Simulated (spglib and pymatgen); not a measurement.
**Ba3H12Ir2 in P-3m1**

Space group P-3m1 (No. 164); a = 5.5090 Å, b = 5.5090 Å, c = 8.9015 Å, α = 90.00°, β = 90.00°, γ = 120.00°

```json
[
 {"atom": "Ba", "site": "1a", "symmetry": "-3m.", "x": "0.0000", "y": "0.0000", "z": "0.0000"},
 {"atom": "Ba", "site": "2d", "symmetry": "3m.", "x": "0.6667", "y": "0.3333", "z": "0.3583"},
 {"atom": "H", "site": "6i", "symmetry": ".m.", "x": "0.1870", "y": "0.3740", "z": "0.3469"},
 {"atom": "H", "site": "6i", "symmetry": ".m.", "x": "0.0550", "y": "0.5275", "z": "0.1275"},
 {"atom": "Ir", "site": "2d", "symmetry": "3m.", "x": "0.3333", "y": "0.6667", "z": "0.2401"}
]
```

In the conventional cell, repeated periodically, the Ba atom at (0.6667, 0.3333, 0.3583) of the first cell is replaced by Sc; no atom relaxes.

### Question
Which space group has the crystal after this change?

### Answer
Trigonal, point group 3m (order 6, from 12), Pearson symbol hP17. Sites in one of the equivalent settings:

Space group P3m1 (No. 156); a = 5.5090 Å, b = 5.5090 Å, c = 8.9015 Å, α = 90.00°, β = 90.00°, γ = 120.00°

```tsv
atom	site	symmetry	x	y	z
Ba	1a	3m.	0.0000	0.0000	0.0000
Sc	1c	3m.	0.6667	0.3333	0.3583
Ba	1b	3m.	0.3333	0.6667	0.6417
H	3d	.m.	0.1870	0.3740	0.3469
H	3d	.m.	0.3740	0.1870	0.6531
H	3d	.m.	0.5275	0.0550	0.8725
H	3d	.m.	0.0550	0.5275	0.1275
Ir	1c	3m.	0.6667	0.3333	0.7599
Ir	1b	3m.	0.3333	0.6667	0.2401
```

Coordinates from mp-643047 of the Materials Project (computed, not measured). (spglib and pymatgen; tolerance 0.01 Å.)
